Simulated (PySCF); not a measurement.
Gas-phase reaction: WOCl4 + NO2 = WO3 + 4 Cl + N

Computed with PySCF and rigid-rotor harmonic-oscillator thermochemistry at 1 bar. † marks an energy on the PBE0/def2-TZVP geometry and frequencies; other levels use their own. Open shells (unrestricted): NO2 (multiplicity 2), Cl (multiplicity 2), N (multiplicity 4); the rest are closed-shell singlets. Spin-orbit splitting is ignored; it lowers the true energy and changes the entropy of Cl. W: scalar-relativistic def2 core potential, no spin-orbit coupling.

PBE0/def2-TZVP gives ΔH°(298 K) = 1281 kJ.

Problem. What do LDA/def2-TZVP†, PBE/def2-TZVP†, PBE0/def2-QZVP† give?

Solution. LDA/def2-TZVP†: 1635 kJ; PBE/def2-TZVP†: 1359 kJ; PBE0/def2-QZVP†: 1277 kJ. For scale, ΔH°(298 K) is 1281 kJ at this level, 1266 kJ at ωB97M-V/def2-TZVP†, and runs from 661 to 1883 kJ over the 17 levels computed († marks an energy on the PBE0/def2-TZVP geometry).
